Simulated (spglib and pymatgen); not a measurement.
Space group R-3m, hexagonal axes (No. 166); a = 4.361 Å, b = 4.361 Å, c = 42.665 Å, α = 90.00°, β = 90.00°, γ = 120.00°

```csv
atom,site,symmetry,x,y,z
Sn,3a,-3m,0.0000,0.0000,0.0000
Sb,6c,3m,0.0000,0.0000,0.4241
Te,6c,3m,0.0000,0.0000,0.1296
Te,6c,3m,0.0000,0.0000,0.2890
```

**Question.** Do the factor-group analysis of the Γ-point phonons.

**Answer.** Point group -3m, 7 atoms in the primitive cell, 21 modes. Γ = 3A1g + 3Eg + 4A2u + 4Eu. Acoustic: A2u + Eu. IR active: 3A2u + 3Eu. Raman active: 3A1g + 3Eg. Silent: none. (Labels as in phonopy's character tables, standard setting.)

Structure: Materials Project mp-27947, relaxed with DFT. By spglib and pymatgen, symprec 0.01 Å.
